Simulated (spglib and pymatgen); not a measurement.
Ba$_{2}$S$_{3}$: a form to analyse

```
Ba2S3
1.0
   -3.04730     3.04730     8.07553
    3.04730    -3.04730     8.07553
    3.04730     3.04730    -8.07553
Ba S
4 6
Direct
  0.45442   0.45442   0.00000
  0.20442   0.70442   0.50000
  0.04954   0.04954   0.00000
  0.79954   0.29954   0.50000
  0.64204   0.46902   0.82698
  0.21902   0.89204   0.32698
  0.64204   0.81506   0.17302
  0.56506   0.89204   0.67302
  0.99915   0.49915   0.50000
  0.24915   0.24915   0.00000
```

Give the reciprocal lattice vectors (with 2π) and the volume of the Brillouin zone.

rows in 1/Å:
```
0.0000  1.0309  0.3890
1.0309  0.0000  0.3890
1.0309  1.0309  0.0000
```

Zone volume 0.8269 Å⁻³.

How many irreducible k-points remain of a Γ-centred 5×5×5 mesh, with time reversal?

18 of 125.

Which high-symmetry points and path would a band plot use?

One answer among several that fit: the path of Hinuma et al. (seekpath, lattice type tI2): Γ–X, X–P, P–N, N–Γ, Γ–M, M–S, S_0–Γ, X–R, G–M.

```
point       k1      k2       k3
-----  -------  ------  -------
Γ       0.0000  0.0000   0.0000
X       0.0000  0.0000   0.5000
P       0.2500  0.2500   0.2500
N       0.0000  0.5000   0.0000
M       0.5000  0.5000  -0.5000
S       0.2856  0.7144  -0.2856
S_0    -0.2856  0.2856   0.2856
R      -0.0712  0.0712   0.5000
G       0.5000  0.5000  -0.0712
```

Coordinates from mp-28978 of the Materials Project (computed, not measured). Analysis: spglib and pymatgen, 0.01 Å.
